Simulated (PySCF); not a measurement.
Gas-phase reaction: SiCl2 + 2 F + SiH4 → 2 SiHCl + 2 HF

Method: PySCF energies plus ideal-gas RRHO corrections (1 bar). † marks an energy on the PBE0/def2-TZVP geometry and frequencies; other levels use their own. CCSD(T) freezes the core. 6-31G* has spherical d functions here. Open shells (unrestricted): F (multiplicity 2, electronic degeneracy 6); the rest are closed-shell singlets. Spin-orbit splitting is ignored; it lowers the true energy and changes the entropy of F. B3LYP is the form with VWN-RPA correlation. SiHCl: computed as isolated molecules; such fragments, hydroxides, amides, oligomers or adducts are transient or little studied in the gas. CCSD(T) isn't extrapolated to the basis-set limit; its ΔH°(298 K) is -372.4 kJ in def2-SVP and -429.8 kJ in def2-TZVPP. The harmonic model lacks anharmonicity and excited electronic states, which grow with temperature; levels with a mode under 35 cm⁻¹ are left out.

| level | ΔE electronic, kJ | ΔH°(298 K), kJ | ΔS°(298 K), J/K | ΔG°(1000 K), kJ |
|---|---|---|---|---|
| B3LYP/6-31G* | -347 | -346 | 43 | -387 |
| CCSD(T)/def2-SVP† | -377 | -372 | 42 | -413 |
| M06-2X/def2-TZVP† | -437 | -433 | 42 | -473 |
| PBE0/def2-QZVP† | -427 | -423 | 42 | -464 |
| r2SCAN/def2-TZVP† | -402 | -397 | 42 | -438 |
ΔH° is lowest at M06-2X/def2-TZVP† and highest at B3LYP/6-31G*. No reference value is set beside these.
